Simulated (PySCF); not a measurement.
Gas-phase reaction: 2 BF₃.NH₃ + BH → 2 H₂ + 3 BHF₂ + N₂

Method: PySCF energies plus ideal-gas RRHO corrections (1 bar). † marks an energy on the PBE0/def2-TZVP geometry and frequencies; other levels use their own. All species are closed-shell singlets. Adducts (BF₃.NH₃) have no counterpoise correction, and HF, PBE, BLYP, B3LYP and PBE0 lack dispersion. BF₃.NH₃: computed as isolated molecules; such fragments, hydroxides, amides, oligomers or adducts are transient or little studied in the gas.

ωB97M-V/def2-TZVP† gives ΔH°(298 K) = -125 kJ.

Question: What do PBE/def2-TZVP†, PBE/def2-SVP, LDA/def2-TZVP† give?

Answer: PBE/def2-TZVP†: -152 kJ; PBE/def2-SVP: -121 kJ; LDA/def2-TZVP†: -15 kJ. For scale, ΔH°(298 K) is -125 kJ at this level, -130 kJ at ωB97X-V/def2-TZVP†, and runs from -226 to -15 kJ over the 20 levels computed.
